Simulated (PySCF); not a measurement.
Gas-phase reaction: Si2H6 + 2 SiHCl ⇌ 2 SiH4 + 2 SiCl

Method: PySCF energies plus ideal-gas RRHO corrections (1 bar). † marks an energy on the PBE0/def2-TZVP geometry and frequencies; other levels use their own. 6-31G* has spherical d functions here. Open shells (unrestricted): SiCl (multiplicity 2); the rest are closed-shell singlets. Spin-orbit splitting is ignored; it lowers the true energy and changes the entropy of SiCl. B3LYP is the form with VWN-RPA correlation. SiHCl: computed as isolated molecules; such fragments, hydroxides, amides, oligomers or adducts are transient or little studied in the gas.

HF/6-31G* gives ΔH°(298 K) = 73 kJ.

What do B3LYP/def2-TZVP†, PBE0/def2-TZVP, ωB97M-V/def2-TZVP† give?

B3LYP/def2-TZVP†: 144 kJ; PBE0/def2-TZVP: 158 kJ; ωB97M-V/def2-TZVP†: 173 kJ. For scale, ΔH°(298 K) is 73 kJ at this level, 173 kJ at ωB97M-V/def2-TZVP†, and runs from 71 to 204 kJ over the 19 levels computed († marks an energy on the PBE0/def2-TZVP geometry).
